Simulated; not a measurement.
**Input and output of a self-consistent single point for LaB2Rh2C (P1, 6 atoms in the cell) (unnamed code)**

Computed with LDA (PW92), default PAW files made with PBE (plane waves; the unnamed code).

Input as run:

Input for the unnamed code:
```yaml
# LaB2Rh2C
crystal:
  lattice:
    - [-1.95223500, 1.95223500, 5.17988000]
    - [1.95223500, -1.95223500, 5.17988000]
    - [1.95223500, 1.95223500, -5.17988000]
  atoms:
    - { symbol: La, position: [0.00272200, -0.00138500, 0.02724300] }
    - { symbol: B, position: [0.37933500, 0.36944900, 0.03398600] }
    - { symbol: B, position: [0.63874200, 0.63490900, -0.01375000] }
    - { symbol: Rh, position: [0.22739600, 0.72490800, 0.44840900] }
    - { symbol: Rh, position: [0.75173400, 0.27816700, 0.50091100] }
    - { symbol: C, position: [0.50007100, 0.49395200, 0.00320100] }
kpoints:
  mp_grid:
    grid: [5, 5, 6]
hamiltonian:
  xc: lda
  pseudopotentials:
    kind: paw
scf:
  occupations:
    method: gaussian
    width: 0.136 eV
output:
  forces: true
  eigenvalues: true
  stress: true
```

Log, with long lists cut:

```
WARN basis.ecutwfc = 420 eV, the default
WARN dft: RAYON_NUM_THREADS=1 ignored (pool sized by the plan → 1); use --threads N
basis.fft_grid_basis auto: the FFT boxes are laid along the combinations [[1, 0, 1], [0, 1, 1], [0, 0, 1]] of the cell's own vectors, 3.904, 3.904 and 5.870 Å …
Pseudopotentials: kind: paw
Pseudopotential: La, paw, valence charge 11
Pseudopotential: B, paw, valence charge 3
Pseudopotential: Rh, paw, valence charge 17
Pseudopotential: C, paw, valence charge 4
Crystal: 6 atoms, lattice volume = 78.967 Å³
Basis set: ecut = 420 eV, 1581 PW (Γ), FFT grids on a1+a3, a2+a3, a3
Bands: 34, of which v1, the nominal top of the filled ones, is band 28 counted from 1 (27 counted from 0)
Symmetry: 1 space group operations
Space group: P1 (ITA 1), of the structure as read, at distance tolerance 4.3e-5 Å
k-points: 76 of 150 (time reversal used)
PAW frozen core: La, regenerated for the run's functional, and the local potential with it
PAW frozen core: B, regenerated for the run's functional, and the local potential with it
PAW frozen core: Rh, regenerated for the run's functional, and the local potential with it
PAW frozen core: C, regenerated for the run's functional, and the local potential with it
Initial density: superposition of atomic densities (neutral atoms: chi_scale 0, normalization atom), corrected by the library's trained network
Initial wavefunctions: pseudopotential atomic-orbital guess
Eigensolver: davidson
Functional: x = slater, c = lda
SCF iter   1: F=—  HF=-19178.952113 eV  |F-HF|=—  |Δ(HF+E_count)|=         —  Δρ=7.31e-3  dr2=2.66e-2  ethr=1.77e-3  ⟨swp⟩=4.7  Hψ=9583  notcnv=0
all-band conjugate gradients solve this SCF's bands
preconditioner: auto → Kerker (q_TF=auto, 2.569 Å⁻¹)
SCF iter   2: F=—  HF=-19178.946887 eV  |F-HF|=—  |Δ(HF+E_count)|=   5.23e-3  Δρ=3.92e-3  dr2=7.47e-3  ethr=4.84e-5  ⟨swp⟩=2.0  Hψ=5329  notcnv=0  defer=138
SCF iter   3: F=—  HF=-19178.945057 eV  |F-HF|=—  |Δ(HF+E_count)|=   1.83e-3  Δρ=5.29e-4  dr2=2.68e-4  ethr=1.36e-5  ⟨swp⟩=2.2  Hψ=3759  notcnv=0  defer=138
SCF iter   4: F=—  HF=-19178.945010 eV  |F-HF|=—  |Δ(HF+E_count)|=   4.71e-5  Δρ=1.51e-4  dr2=2.46e-5  ethr=4.86e-7  ⟨swp⟩=2.0  Hψ=4160  notcnv=0  defer=138
SCF iter   5: F=—  HF=-19178.945003 eV  |F-HF|=—  |Δ(HF+E_count)|=   7.30e-6  Δρ=3.92e-5  dr2=2.65e-6  ethr=4.47e-8  ⟨swp⟩=2.4  Hψ=4285  notcnv=0  defer=138
SCF iter   6: F=—  HF=-19178.945002 eV  |F-HF|=—  |Δ(HF+E_count)|=   5.63e-7  Δρ=1.53e-5  dr2=3.06e-7  ethr=4.81e-9  ⟨swp⟩=2.2  Hψ=3605  notcnv=0  defer=138
SCF iter   7: F=-19178.945002 eV  HF=-19178.945002 eV  |F-HF|=3.10e-8  |Δ(HF+E_count)|=   5.00e-8  Δρ=5.24e-6  dr2=3.98e-8  ethr=1.82e-10  ⟨swp⟩=11.0  Hψ=11801  notcnv=0
SCF 1 converged in 7 iterations: F = -19178.945002 eV  dr2 = 3.98e-8
SCF converged after 7 iterations
Free energy (F): -19178.945002 eV
Harris-Foulkes:  -19178.945002 eV  (|F-HF|=3.10e-8)
Internal energy: -19178.928442 eV  (E = F + TS)
E sigma→0 (E₀):  -19178.936722 eV
Entropy (-TS):   -0.016560 eV (-2.760 meV/atom)
Fermi energy:    14.873194 eV
--- Per-component energies (eV) ---
  E_band       = -314.994191
  E_kinetic    = 1529.268322
  E_local      = -5202.140629  (includes V_loc(G=0)·N_el)
  E_nonlocal   = 875.684056
  E_hartree    = 1977.645011
  E_xc         = -692.613892
  E_vxc        = -840.971862  (∫ρ·V_xc dr)
  E_paw        = -12410.515344  (= ΣΔE_a)
  E_vpaw       = -632.132318  (= ΣTr[D̂ρ^β])
  E_aug_tail   = 0.001542  (compensation charges beyond the density's cutoff)
  E_ewald      = -5257.979691
  E_core_change = 1.722182  (= ΣΔE_core)
  E_smearing   = -0.016560  (= −TS)
  E_closure    = 0.000000  (closes the sum)
  Σ components = -19178.945002   (vs F -19178.945002, Δ=0.00e0)
--- Forces (eV/Å), atoms counted from 1 ---
  atom   1  La    -0.18268638    -0.19281903     0.96088777
  atom   2  B     -0.43990849    -0.86084137    -1.31396236
  atom   3  B      0.15908209    -0.07850511    -0.50734814
  atom   4  Rh     1.65908695     0.71636234    -0.65847444
  atom   5  Rh    -1.22231552     0.52342365    -1.92937036
  atom   6  C      0.02673217    -0.10763391     3.44832292
  max |Σ_I F_I| component: 5.54e-5 eV/Å
--- Stress (GPa, compression-positive) ---
       -8.589068       0.417043      -1.832124
        0.417043      -7.339961      -1.179856
       -1.832125      -1.179855      -4.471861
  P = ⅓ Tr σ = -6.8003 GPa (-68.003 kbar)
  The stress holds the Pulay correction. Without it, at fixed plane waves, as pw.x and ABINIT print it: P = -6.9723 GPa
--- Band table (eV; the first three rows and the last of 76) ---
  k-point 0: bands = ["-63.0109", "-62.9467", "-31.2214", "-31.1581", "-30.9288", "-30.8941", "-30.8469", "-30.7976", "-16.8541", "-0.7458", "-0.4650", "-0.4454", "2.6628", "6.8873", "7.4519", "9.6707", "10.4371", "10.5274", "10.9320", "12.6811", [...]
  k-point 1: bands = ["-63.0040", "-62.9534", "-31.2040", "-31.1354", "-30.9544", "-30.8934", "-30.8628", "-30.8037", "-16.8283", "-0.8330", "-0.7004", "-0.5953", "3.2934", "6.9064", "7.9654", "9.7990", "9.9976", "10.8050", "11.3040", "12.1375", [...]
  k-point 2: bands = ["-62.9904", "-62.9667", "-31.2202", "-31.1692", "-30.9346", "-30.8794", "-30.8487", "-30.8112", "-16.7777", "-1.0958", "-0.8728", "-0.6204", "3.3195", "6.9558", "9.0437", "10.0134", "10.4875", "10.8546", "11.5029", "11.9324", [...]
  k-point 75: bands = ["-62.9939", "-62.9633", "-31.2216", "-31.1165", "-30.9735", "-30.8928", "-30.8400", "-30.8178", "-16.7881", "-1.2141", "-0.6859", "-0.6416", "3.5219", "6.8389", "8.9381", "9.8767", "10.4853", "10.8311", "11.3465", "11.8308", [...]
```

The run converged in 7 iterations.

The starting cell comes from a database of computed structures (which also holds hypothetical and non-ambient phases and stackings), without a prior relaxation at this level. Its atoms were displaced at random from the sites of space group no. 139. Spin polarisation is off. With a pressure of about -7 GPa the cell is away from its equilibrium volume at this level. Forces in this geometry exceed 1 eV/Å. The unnamed code's pressure includes its estimate of the finite-basis (Pulay) stress.
